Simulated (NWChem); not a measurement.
Molecule: CH₄ClFOSi; SMILES CO[Si@H](F)Cl

```xyz
9

C     -1.0715     1.8994    -0.5268
O     -0.2438     1.3786     0.5054
Si     0.5464    -0.0672     0.4890
F      1.7741    -0.0529    -0.5833
Cl    -0.7307    -1.5796    -0.1136
H     -1.7841     1.1337    -0.9037
H     -0.4637     2.2693    -1.3806
H     -1.6500     2.7484    -0.1120
H      1.0831    -0.3065     1.8492
```
Atoms are numbered in this order, from 1.

Program: NWChem. Pople sets run with spherical d functions. Medium grid unless said otherwise, to which SCAN and Minnesota functionals are sensitive. Geometry: optimised at PBE-D3(BJ)/def2-SVP. Hybrids' shares of exact exchange are those that their runs print; pure functionals count as 0. The functionals differ in more than this share.

```
row            share of exact exchange  orbital gap (eV)
-------------  -----------------------  ----------------
PBE/6-31G*                        0.00              7.24
PW91/6-31G*                       0.00              7.24
TPSSh/6-31G*                      0.10          withheld
B3LYP/6-31G*                      0.20              9.35
B3PW91/6-31G*                     0.20              9.44
B97-2/6-31G*                      0.21              9.60
M05-2X/6-31G*                     0.56             12.65
```

Question: Fit a straight line of the last column on the one before it, predict the withheld value, and compare with the run.

Answer: 
1. Means of the 6 shown rows: x = 0.195, y = 9.253. Slope Σ(x − x̄)(y − ȳ)/Σ(x − x̄)² = 2.032/0.2096 = 9.695; intercept 7.363.
2. The shown rows scatter about the line by 0.137 (root mean square); the largest residual is +0.20, at B97-2/6-31G*.
3. At x = 0.10 (TPSSh/6-31G*; inside the shown range) the line gives 8.33.
4. The run gives 8.69, +0.36 from the line, 2.6 times the scatter.
